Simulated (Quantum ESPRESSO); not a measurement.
```xyz
10
Lattice="0.0000 6.0919 6.0919 6.0919 0.0000 6.0919 6.0919 6.0919 0.0000" Properties=species:S:1:pos:R:3 pbc="T T T"
Cs     6.0919     6.0919     6.0919
Rb     9.1378     9.1378     9.1378
Rb     3.0459     3.0459     3.0459
In     0.0000     0.0000     0.0000
Br     2.7078     6.0919     6.0919
Br     9.4759     6.0919     6.0919
Br     6.0919     2.7078     6.0919
Br     6.0919     9.4759     6.0919
Br     6.0919     6.0919     2.7078
Br     6.0919     6.0919     9.4759
```
The geometry is a computed Materials Project entry, not a measured one. It is CsRb2InBr6 in Fm-3m; whether this form has been observed was not checked. Stability against distortions was not tested.

A lattice sum over point charges, one formal value an element (Cs +1, Rb +1, In +3, Br -1), with no Sternheimer factor, costs far less than a self-consistent run. Taken along the main axis of each site's self-consistent tensor, it gives:

```
site                          V along that axis, point charges (a.u.)
----------------------------  ---------------------------------------
Br (atoms 5, 6, 7, 8, 9, 10)                                    0.038
```

How do the values of the PAW reconstruction of the field gradient on a scalar-relativistic PBE ground state (a modified build of Quantum ESPRESSO, JTH datasets) compare?


```tsv
site	Vzz, PAW (a.u.)	PAW over point charges
Br	2.472	65
```
  Cores are frozen. Against all-electron runs on small test molecules, this scheme's |Vzz| missed by −5 % on Br.
